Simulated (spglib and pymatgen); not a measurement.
**HoBRh3: a form to analyse**

Space group Pm-3m (No. 221); a = b = c = 4.1659 Å, α = β = γ = 90.00°

```csv
atom,site,symmetry,x,y,z
Ho,1a,m-3m,0.0000,0.0000,0.0000
B,1b,m-3m,0.5000,0.5000,0.5000
Rh,3c,4/mm.m,0.0000,0.5000,0.5000
```

Question: Compute the powder pattern for Fe Kα radiation (λ = 1.93735 Å).

Answer: Simulated powder pattern, Fe Kα, λ = 1.93735 Å (kinematic, ideal powder, no thermal factors, no anomalous dispersion; the 30 strongest lines at most, above 1 %, up to 2θ = 90°):

```csv
2θ (°),d (Å),I/Imax (%),hkl
26.89,4.166,2.9,(100)
38.40,2.946,5.0,(110)
47.50,2.405,100,(111)
55.43,2.083,51,(200)
62.66,1.863,1.8,(210)
69.44,1.701,2.1,(211)
82.25,1.473,34,(220)
88.47,1.389,1.0,(221)+(300)
```

The structure is the DFT-relaxed one (GGA, GGA+U or r2SCAN) of Materials Project entry mp-3710. (spglib and pymatgen; tolerance 0.01 Å.)
